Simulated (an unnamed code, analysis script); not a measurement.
## MnPt: moments against volume: cost of one run

unnamed code; unnamed-code DFT without spin polarisation; PBE, PAW set soft_1; PAW set soft_1. The cell holds 2 atoms.

input.yaml reads:

```yaml
crystal:
  lattice:
    - [3.00732375, 0.0, 0.0]
    - [0.0, 3.00732375, 0.0]
    - [0.0, 0.0, 3.88933036]
  atoms:
    - { symbol: Mn, position: [0.0, 0.0, 0.0] }
    - { symbol: Pt, position: [0.5, 0.5, 0.5] }
kpoints:
  mp_grid: { grid: [14, 14, 11] }
hamiltonian:
  xc: pbe
  pseudopotentials: { kind: paw, paw: { folder: soft_1 } }
scf:
  occupations: { method: fermi_dirac, width: 0.05 }
  max_iter: 120
  convergence: { dr2_threshold: 1.0e-08 }
basis:
  ecutwfc: 420.0
output:
  stress: true
```

Launch:

```sh
$ dft run input.yaml --threads 1 --pin off --max-ram 2560MiB --backend cpu --events-out ev --progress --plain --runs-dir out
```

For reference, a run of the same kind (2 atoms, 216 k-points, 22 bands, 487 plane waves and two spins; 20 SCF cycles) took 78 s and 0.44 GiB on the same hardware.

**Question.** How long does this run take on 1 thread of Intel Xeon at 2.50GHz (Skylake/Cascade Lake), shared host, and how much memory does it need?

A cutoff of 420 eV is a sphere of radius 10.5 Å⁻¹, so a cell of 35 Å³ holds about V·G³/6π² = 687 plane waves. At two electrons a band, the 33 electrons need 17 bands, and 4 more are carried. Symmetry cuts the 14×14×11 mesh from 2156 to 216 points. The run has 216 k-points, 21 bands and 661 plane waves. Taking the work of a cycle as k-points × spins × bands × plane waves, that is 0.65 times the reference, or 50 s at the reference's 20 cycles. The run needed 13 SCF cycles, which makes it about 33 s. One copy of the wavefunctions takes 0.045 GiB at 16 bytes a coefficient, against 0.069 GiB in the reference; grids, projectors and work arrays come on top. Measured: about 31 s, with a peak of 0.42 GiB. The estimate holds within 25 %.

[Logs and program files are shortened in this print: banners, set-up blocks, solver, clock and traceback lines can be left out without a mark of their own.]

[Logs are printed without paths, hosts, clocks, repeated set-up lines and the standing remarks that a program may print on its own settings, such as how far it seeks lower states.]

[Hosts, paths, dates, database ids (printed as entryN), source tags and the programs' standing remarks are cut or masked in the printed files.]

[Where the input sets lower_state_search to off, the program did not look for lower states, so one may exist.]
